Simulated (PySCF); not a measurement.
Gas-phase reaction: GeO2 + SO2 → GeS + 2 O2

Method: PySCF energies plus ideal-gas RRHO corrections (1 bar). † marks an energy on the PBE0/def2-TZVP geometry and frequencies; other levels use their own. 6-31G* has spherical d functions here. Open shells (unrestricted): O2 (multiplicity 3); the rest are closed-shell singlets. B3LYP is the form with VWN-RPA correlation. Ge: all electrons, no relativistic terms. GeO2: computed as isolated molecules; such fragments, hydroxides, amides, oligomers or adducts are transient or little studied in the gas.

```tsv
level	ΔH°(298 K), kJ
B3LYP/6-31G*	268
B3LYP/def2-TZVP†	405
HF/6-31G*	[?]
PBE/def2-SVP	[?]
PBE0/def2-QZVP†	410
```

Q: Complete the blanks.

A: 
- HF/6-31G*, ΔH°(298 K), kJ: 53
- PBE/def2-SVP, ΔH°(298 K), kJ: 303
